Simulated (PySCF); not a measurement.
Gas-phase reaction: ZrBr₄ + 2 Cl₂ ⇌ ZrCl₄ + 2 Br₂

Method: PySCF energies plus ideal-gas RRHO corrections (1 bar). † marks an energy on the PBE0/def2-TZVP geometry and frequencies; other levels use their own. MP2 and CCSD(T) freeze the core. All species are closed-shell singlets. Zr: scalar-relativistic def2 core potential, no spin-orbit coupling. Br: all electrons, no relativistic terms. MP2 isn't extrapolated to the basis-set limit; its ΔH°(298 K) is -172.5 kJ in def2-SVP and -137.9 kJ in def2-TZVPP. CCSD(T) isn't extrapolated to the basis-set limit. The harmonic model lacks anharmonicity and excited electronic states, which grow with temperature; levels with a mode under 35 cm⁻¹ are left out. Soft modes under 120 cm⁻¹ make the harmonic entropy rough for ZrBr₄, ZrCl₄.

| level | ΔE electronic, kJ | ΔH°(298 K), kJ | ΔS°(298 K), J/K | ΔG°(2000 K), kJ |
|---|---|---|---|---|
| CCSD(T)/def2-SVP† | -183 | -183 | -1 | -180 |
| M06-2X/def2-TZVP† | -148 | -148 | -1 | -146 |
| MP2/def2-SVP† | -172 | -172 | -1 | -170 |
| PBE/def2-SVP | -205 | -204 | -2 | -200 |
| PBE/def2-TZVP† | -158 | -158 | -1 | -155 |
| PBE0/def2-QZVP† | -159 | -159 | -1 | -157 |
ΔH° is lowest at PBE/def2-SVP and highest at M06-2X/def2-TZVP†. No reference value is set beside these.
